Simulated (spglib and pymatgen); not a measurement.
Simulated powder pattern, Fe Kα, λ = 1.93735 Å (kinematic, ideal powder, no thermal factors, no anomalous dispersion; the 14 strongest lines at most, above 1 %, up to 2θ = 90°):

| 2θ (°) | I/Imax (%) |
|---|---|
| 16.26 | 14 |
| 21.17 | 86 |
| 27.49 | 26 |
| 28.18 | 49 |
| 31.80 | 11 |
| 32.83 | 34 |
| 35.64 | 33 |
| 35.65 | 20 |
| 36.97 | 100 |
| 37.26 | 21 |
| 43.12 | 24 |
| 48.82 | 19 |
| 48.86 | 10.0 |
| 54.85 | 14 |

Question: Which structure gives this pattern?
A. NaFeP2O7, P2₁ (No. 4), a = 4.9052 Å, b = 8.2568 Å, c = 7.1684 Å, α = γ = 90.00°, β = 107.11°
B. NaMo2(P2O7)2, P1 (No. 1), a = 4.9768 Å, b = 7.1404 Å, c = 8.4415 Å, α = 91.60°, β = 92.48°, γ = 106.67°
C. FePH2O5, C2/c (No. 15), a = 6.7617 Å, b = 7.8590 Å, c = 7.5489 Å, α = γ = 90.00°, β = 113.96°
D. LiFeP2O7, P2₁ (No. 4), a = 4.8276 Å, b = 8.0770 Å, c = 6.9616 Å, α = γ = 90.00°, β = 109.46°

Answer: A, NaFeP2O7, P2₁ (No. 4), a = 4.9052 Å, b = 8.2568 Å, c = 7.1684 Å, α = γ = 90.00°, β = 107.11°

Other candidates: NaMo2(P2O7)2, DFT-relaxed, Materials Project mp-1220983; LiFeP2O7, DFT-relaxed, Materials Project mp-19294; FePH2O5, DFT-relaxed, Materials Project mp-1188668.

Structure: Materials Project mp-752506, relaxed with DFT. (spglib and pymatgen; tolerance 0.01 Å.)
